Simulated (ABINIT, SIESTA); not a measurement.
A SIESTA input for a self-consistent single point of BPt2 (P1, 6 atoms in the cell) (DFT, LDA PW92, numerical atomic orbitals TZP, PseudoDojo LDA standard norm-conserving potentials (rewritten from UPF to PSML)):

```
# files in the folder: B.psml Pt.psml (PseudoDojo LDA standard)
SystemName  BPt2
SystemLabel bpt2

NumberOfAtoms                6
NumberOfSpecies              2
%block ChemicalSpeciesLabel
  1 5 B
  2 78 Pt
%endblock ChemicalSpeciesLabel
LatticeConstant              1.0 Ang
%block LatticeVectors
     2.928310000    0.000000000    0.000000000
    -1.464155000    2.535991000    0.000000000
     0.000000000    0.000000000   10.357220000
%endblock LatticeVectors
AtomicCoordinatesFormat      Ang
%block AtomicCoordinatesAndAtomicSpecies
     1.463762606    0.843825645    7.779452943  1
     0.000289903    1.678689098    2.580532435  1
     1.480764374    0.855435412    3.999440503  2
    -0.022864244    1.704434479    6.360192729  2
    -0.014720614    1.680925843    9.154104610  2
     1.485231511    0.844665058    1.197936780  2
%endblock AtomicCoordinatesAndAtomicSpecies

XC.functional                LDA
XC.authors                   PW92
PAO.BasisSize                TZP
PAO.EnergyShift              0.01 Ry
MeshCutoff                   300 Ry
%block kgrid.MonkhorstPack
    8   0   0  0.0
    0   8   0  0.0
    0   0   2  0.0
%endblock kgrid.MonkhorstPack
OccupationFunction           FD
ElectronicTemperature        1578.21 K

MaxSCFIterations             150
SCF.Mixer.Method             Pulay
SCF.Mixer.Weight             0.1
SCF.Mixer.History            6
SCF.DM.Tolerance             1.0E-05
Diag.ParallelOverK           true
WriteForces                  true
```

Task: Give the ABINIT input for the same structure, mesh, smearing and functional.

Result: One input that does it (others would too):

```
# BPt2, PseudoDojo nc-sr-04 LDA standard
pp_dirpath "./"
pseudos "B.upf, Pt.upf"
acell 3*1.0 Angstrom
rprim
         2.9283100000    0.0000000000    0.0000000000
        -1.4641550000    2.5359910000    0.0000000000
         0.0000000000    0.0000000000   10.3572200000
natom 6
ntypat 2
znucl 5 78
typat 1 1 2 2 2 2
xcart
         1.4637626065    0.8438256453    7.7794529431
         0.0002899027    1.6786890985    2.5805324347
         1.4807643743    0.8554354121    3.9994405030
        -0.0228642445    1.7044344791    6.3601927293
        -0.0147206144    1.6809258425    9.1541046104
         1.4852315112    0.8446650584    1.1979367796
      Angstrom
ecut 84 Ry
ixc 7
occopt 3
tsmear 0.136 eV
nband 49
kptopt 1
ngkpt 8 8 2
nshiftk 1
shiftk 0 0 0
nstep 80
tolvrs 1.0e-10
prtwf 0
prtden 0
```

Basis, cutoffs, solver keys and any potentials are the target program's own. This input uses DFT, LDA (PW92), plane waves, norm-conserving pseudopotentials (PseudoDojo nc-sr-04 LDA standard). LDA parametrisations can differ slightly between programs.

The starting cell comes from a database of computed structures (which also holds hypothetical and non-ambient phases and stackings), without a prior relaxation at this level. Its atoms were displaced at random from the sites of space group no. 194.
